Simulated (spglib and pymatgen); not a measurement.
Space group I4/mmm (No. 139); a = b = 3.851 Å, c = 20.043 Å, α = β = γ = 90.00°

| atom | site | symmetry | x | y | z |
|---|---|---|---|---|---|
| La | 4e | 4mm | 0.0000 | 0.0000 | 0.1798 |
| La | 2a | 4/mmm | 0.0000 | 0.0000 | 0.0000 |
| Cr | 4e | 4mm | 0.0000 | 0.0000 | 0.3979 |
| N | 4e | 4mm | 0.0000 | 0.0000 | 0.3063 |
| N | 8g | 2mm. | 0.0000 | 0.5000 | 0.0864 |

Q: Which reflections appear in the electron diffraction pattern down [001]?

A: one of each Friedel pair, out to 0.82 1/Å (kinematic intensities, thin crystal, no double diffraction; above 0.5 % of the strongest):

```
hkl     g (1/Å)  d (Å)  I (%)
------  -------  -----  -----
110       0.367  2.723     87
1 -1 0    0.367  2.723     87
200       0.519  1.925    100
020       0.519  1.925    100
220       0.735  1.361     47
2 -2 0    0.735  1.361     47
310       0.821  1.218     17
3 -1 0    0.821  1.218     17
130       0.821  1.218     17
1 -3 0    0.821  1.218     17
```

Coordinates from mp-569565 of the Materials Project (computed, not measured). Analysis: spglib and pymatgen, 0.01 Å.
